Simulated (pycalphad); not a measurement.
All values are pycalphad results on the COST 507 light-alloy database (1999) (1 atm), not direct measurements. The data set is of 1999 and partly superseded. Kinetics are ignored, which matters at the lower temperatures.

Molar enthalpy of Fe-50.66Ti (wt.%) in equilibrium (SER reference):

```json
[
 {"T (°C)": "1877", "H (kJ/mol)": "68.15", "phases": "LIQUID"},
 {"T (°C)": "1797", "H (kJ/mol)": "64.46", "phases": "LIQUID"},
 {"T (°C)": "1717", "H (kJ/mol)": "60.76", "phases": "LIQUID"},
 {"T (°C)": "1637", "H (kJ/mol)": "57.07", "phases": "LIQUID"},
 {"T (°C)": "1557", "H (kJ/mol)": "53.39", "phases": "LIQUID"},
 {"T (°C)": "1477", "H (kJ/mol)": "49.76", "phases": "LIQUID"},
 {"T (°C)": "1397", "H (kJ/mol)": "46.26", "phases": "LIQUID"},
 {"T (°C)": "1357", "H (kJ/mol)": "44.56", "phases": "LIQUID"},
 {"T (°C)": "1317", "H (kJ/mol)": "42.89", "phases": "LIQUID"},
 {"T (°C)": "1237", "H (kJ/mol)": "25.93", "phases": "FETI + LIQUID"},
 {"T (°C)": "1157", "H (kJ/mol)": "20.88", "phases": "FETI + LIQUID"},
 {"T (°C)": "1077", "H (kJ/mol)": "17.16", "phases": "FETI + LIQUID"},
 {"T (°C)": "1037", "H (kJ/mol)": "13.61", "phases": "FETI + BCC_A2"},
 {"T (°C)": "997", "H (kJ/mol)": "12.24", "phases": "FETI + BCC_A2"},
 {"T (°C)": "917", "H (kJ/mol)": "9.56", "phases": "FETI + BCC_A2"},
 {"T (°C)": "837", "H (kJ/mol)": "6.94", "phases": "FETI + BCC_A2"},
 {"T (°C)": "757", "H (kJ/mol)": "4.39", "phases": "FETI + BCC_A2"},
 {"T (°C)": "677", "H (kJ/mol)": "1.90", "phases": "FETI + BCC_A2"},
 {"T (°C)": "597", "H (kJ/mol)": "-0.53", "phases": "FETI + BCC_A2"},
 {"T (°C)": "517", "H (kJ/mol)": "-3.56", "phases": "FETI + HCP_A3"},
 {"T (°C)": "437", "H (kJ/mol)": "-5.87", "phases": "FETI + HCP_A3"},
 {"T (°C)": "357", "H (kJ/mol)": "-8.11", "phases": "FETI + HCP_A3"},
 {"T (°C)": "277", "H (kJ/mol)": "-10.30", "phases": "FETI + HCP_A3"}
]
```

Cooling from 1317 °C to 1037 °C, across the freezing range, releases 29.3 kJ/mol, or 569 J/g. The slope is 42 J/(mol K) in the liquid and 34 J/(mol K) just below the solidus, where it includes any heat of precipitation. Liquidus 1309 °C, solidus 1076 °C. Changes were sought between steps of 40 K, so a narrower field can be missed.

Database names, with the compositions (at.%) that they take in these runs: FETI: Fe 50 Ti 50. BCC_A2 is bcc; HCP_A3 is hcp.
